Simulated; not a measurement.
C2H4, SMILES `[CH]C` (excited singlet) (charge 0, multiplicity 1). This singlet is an excited state, 0.19 eV above the relaxed triplet at the level frozen-core CCSD(T)/cc-pVTZ // B3LYP-D3(BJ)/def2-TZVP.

Cartesian coordinates (Å):
SMILES: [CH]C
```xyz
6

C      0.9186    -0.5298     0.3334
C     -0.3791     0.0824     0.1212
H      1.6426     0.0481    -0.2737
H     -1.1691    -0.2188     0.8104
H     -0.5489    -0.5165    -0.8140
H     -0.4640     1.1347    -0.1774
```
Charge 0, spin multiplicity 1.

The restricted HF start is unstable towards unrestricted orbitals.

**Question.** Give the natural occupations of the active orbitals, the CASSCF energy and the corrected energy for the program with frozen-core fic-MRCISD+Q@CASSCF(2e,2o)/cc-pVTZ // B3LYP-D3(BJ)/def2-TZVP.

**Answer.** 
```json
{
  "natural_occupations": "1.93, 0.07",
  "CASSCF energy": "-77.9741 Ha",
  "corrected_energy": "-78.3116 Ha",
  "weight_of_the_reference": "0.907"
}
```
